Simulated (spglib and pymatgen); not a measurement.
**TbNi4Au in F-43m**

Space group F-43m (No. 216); a = 6.9108 Å, b = 6.9108 Å, c = 6.9108 Å, α = 90.00°, β = 90.00°, γ = 90.00°

```tsv
atom	site	symmetry	x	y	z
Tb	4a	-43m	0.0000	0.0000	0.0000
Ni	16e	.3m	0.6240	0.6240	0.6240
Au	4c	-43m	0.2500	0.2500	0.2500
```

Describe the stacking of atomic layers parallel to (111) and the surface mesh of an ideal cut.

Surface mesh 4.887 Å × 4.887 Å, angle 120.0°, area 20.68 Å². The stacking repeats (up to a lateral shift) every 3.990 Å. Layers (atoms within 0.1 Å grouped), per mesh:

```csv
layer,height (Å),atoms,gap to next (Å)
1,0.00,Ni3,1.49
2,1.49,Au,0.49
3,1.98,Ni,0.51
4,2.49,Tb,1.50
```

Structure: Materials Project mp-1077552, relaxed with DFT. By spglib and pymatgen, symprec 0.01 Å.
